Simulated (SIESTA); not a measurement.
Converging the SCF threshold: GaN (P3m1, 4 atoms in the cell)

```
GaN
1.0
    1.59021    -2.75433     0.00000
    1.59021     2.75433     0.00000
    0.00000     0.00000     5.17443
Ga N
2 2
Cartesian
  1.59021  -0.91811   2.63722
  1.59021   0.91811   0.00000
  1.59021  -0.91811   4.53798
  1.59021   0.91811   1.95076
```

Method of the run: GGA PBEsol, numerical atomic orbitals DZP, PseudoDojo PBEsol standard norm-conserving potentials (rewritten from UPF to PSML) in SIESTA.

Base settings: XC.functional = GGA; XC.authors = PBEsol; potentials = PseudoDojo PBEsol standard; PAO.BasisSize = DZP; PAO.EnergyShift = 0.01 Ry; MeshCutoff = 300 Ry; kgrid.MonkhorstPack = 4 4 2; OccupationFunction = FD; ElectronicTemperature = 20 meV; MaxSCFIterations = 150.

In this ladder: SCF.DM.Tolerance = default; SCF.DM.Converge = false; SCF.H.Converge = false; SCF.FreeE.Converge = true.

The mesh stays at the base's, so the ladder's end is converged at best in this setting alone.

Only quantities that move along the ladder and can be compared are tabulated; the gap is left out on so coarse a mesh.

Core times come from one kind of shared machine, to one figure; runs under 30 s give none.

The starting cell has typed, rounded lattice constants, without a prior relaxation at this level. Its lattice was rescaled by up to half a per cent. One atom was moved a little off its site on purpose. Values carry the incompleteness of an atom-centred basis. In the base run, with a pressure of about 3 GPa the cell is away from its equilibrium volume at this level. In the base run, forces exceed 1 eV/Å.

```tsv
SCF.FreeE.Tolerance	largest difference of a force vector from the last step's (eV/Å)	core time / last (rough)
1.0E-01 eV	0.010	–
1.0E-02 eV	0.002	–
1.0E-03 eV	0.002	–
1.0E-04 eV	0.000	–
1.0E-05 eV	0.001	–
1.0E-06 eV	0.000	0.6
1.0E-07 eV	0.000	–
1.0E-08 eV	0.000	–
1.0E-10 eV	0.000	0.5
1.0E-12 eV	0.000	1
```

Coarsest SCF.FreeE.Tolerance that holds the forces within 0.005 eV/Å of the last step, with all finer ones: 1.0E-02 eV; the step before is off by 0.010 eV/Å.
